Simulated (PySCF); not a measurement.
Gas-phase reaction: SiCl + 2 SiH2 + SiCl3 → 4 SiHCl

Energies from PySCF, thermal terms from the rigid-rotor harmonic-oscillator model, ideal gas at 1 bar. † marks an energy on the PBE0/def2-TZVP geometry and frequencies; other levels use their own. CCSD(T) freezes the core. 6-31G* has spherical d functions here. Open shells (unrestricted): SiCl (multiplicity 2, electronic degeneracy 4), SiCl3 (multiplicity 2); the rest are closed-shell singlets. Spin-orbit splitting is ignored; it lowers the true energy and changes the entropy of SiCl. B3LYP is the form with VWN-RPA correlation. SiHCl: computed as isolated molecules; such fragments, hydroxides, amides, oligomers or adducts are transient or little studied in the gas. CCSD(T) isn't extrapolated to the basis-set limit; its ΔH°(298 K) is -118.4 kJ in def2-SVP and -124.7 kJ in def2-TZVPP. The harmonic model lacks anharmonicity and excited electronic states, which grow with temperature; levels with a mode under 35 cm⁻¹ are left out.

ΔH° and ΔS° at 298 K: B3LYP/6-31G* -131 kJ, 32 J/K; CCSD(T)/def2-SVP† -118 kJ, 32 J/K; CCSD(T)/def2-TZVPP† -125 kJ, 32 J/K.

Q: With the heat capacities included, give log10 K (1 bar) at 500, 600, 800, 1800, 2000 K from B3LYP/6-31G*, CCSD(T)/def2-SVP†, CCSD(T)/def2-TZVPP†.

A: 
```tsv
T (K)	B3LYP/6-31G*	CCSD(T)/def2-SVP†	CCSD(T)/def2-TZVPP†
500	15.3	14.0	14.6
600	13.0	11.9	12.4
800	10.1	9.2	9.7
1800	5.1	4.8	5.0
2000	4.7	4.4	4.6
```
